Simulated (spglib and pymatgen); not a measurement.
Total pair distribution g(r) of the ideal crystal, all pairs weighted alike, broadened by a Gaussian of σ = 0.08 Å:

```tsv
r (Å)	g(r)
2.3	0.00
2.4	0.01
2.5	0.21
2.6	1.15
2.7	2.21
2.8	1.23
2.9	0.48
3.0	1.93
3.1	3.85
3.2	2.87
3.3	1.54
3.4	2.41
3.5	1.58
3.6	0.79
3.7	1.07
3.8	0.72
3.9	0.15
4.0	0.01
4.1	0.00
4.2	0.10
4.3	0.64
4.4	1.07
4.5	0.70
4.6	0.80
4.7	0.86
4.8	0.75
4.9	0.92
5.0	1.01
5.1	0.43
5.2	0.58
5.3	1.62
5.4	1.52
5.5	0.92
5.6	1.45
5.7	2.48
5.8	2.48
5.9	1.18
6.0	0.61
```

Problem. To which candidate does the pair distribution belong?
(A) Ca2MgPt2, Immm (No. 71), a = 4.2925 Å, b = 5.8437 Å, c = 8.7774 Å, α = β = γ = 90.00°
(B) Ca2InPt2, C2/c (No. 15), a = 10.1076 Å, b = 5.7041 Å, c = 8.1469 Å, α = γ = 90.00°, β = 104.65°
(C) CeInPt4, F-43m (No. 216), a = b = c = 7.6270 Å, α = β = γ = 90.00°
(D) Ba(InPt)2, I4/mmm (No. 139), a = b = 4.5740 Å, c = 11.6870 Å, α = β = γ = 90.00°

Solution. B, Ca2InPt2, C2/c (No. 15), a = 10.1076 Å, b = 5.7041 Å, c = 8.1469 Å, α = γ = 90.00°, β = 104.65°

Other candidates: CeInPt4, DFT-relaxed, Materials Project mp-1071478; Ba(InPt)2, DFT-relaxed, Materials Project mp-1214750; Ca2MgPt2, DFT-relaxed, Materials Project mp-1068002.

Structure: Materials Project mp-21885, relaxed with DFT. Analysis: spglib and pymatgen, 0.01 Å.
